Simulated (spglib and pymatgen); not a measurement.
```cif
data_Cu6Pd4Pr2
_chemical_formula_sum 'Pr2 Cu6 Pd4'
_space_group_name_H-M_alt 'Imm2'
_space_group_IT_number 44
_space_group_name_Hall 'I 2 -2'
_cell_length_a 5.03586
_cell_length_b 5.48345
_cell_length_c 7.28138
_cell_angle_alpha 90.000
_cell_angle_beta 90.000
_cell_angle_gamma 90.000
loop_
_space_group_symop_operation_xyz
  'x, y, z'
  '-x, -y, z'
  '-x, y, z'
  'x, -y, z'
  'x+1/2, y+1/2, z+1/2'
  '-x+1/2, -y+1/2, z+1/2'
  '-x+1/2, y+1/2, z+1/2'
  'x+1/2, -y+1/2, z+1/2'
loop_
_atom_site_label
_atom_site_type_symbol
_atom_site_symmetry_multiplicity
_atom_site_Wyckoff_symbol
_atom_site_fract_x
_atom_site_fract_y
_atom_site_fract_z
_atom_site_occupancy
Pr1 Pr 2 a 0.00000 0.00000 0.00246 1
Cu1 Cu 4 c 0.24871 0.50000 0.12012 1
Cu2 Cu 2 b 0.50000 0.00000 0.25781 1
Pd1 Pd 4 d 0.00000 0.24804 0.37475 1
```

Task: Describe the stacking of atomic layers parallel to (110) and the surface mesh of an ideal cut.

Result: Surface mesh 5.207 Å × 5.207 Å, angle 91.3°, area 27.10 Å². The stacking repeats (up to a lateral shift) every 3.709 Å. Layers (atoms within 0.1 Å grouped), per mesh:

| layer | height (Å) | atoms | gap to next (Å) |
|---|---|---|---|
| 1 | 0.01 | Cu Pd | 0.93 |
| 2 | 0.93 | Pr | 0.93 |
| 3 | 1.86 | Pd Cu | 0.93 |
| 4 | 2.79 | Cu | 0.93 |

Structure: Materials Project mp-1219819, relaxed with DFT. By spglib and pymatgen, symprec 0.01 Å.
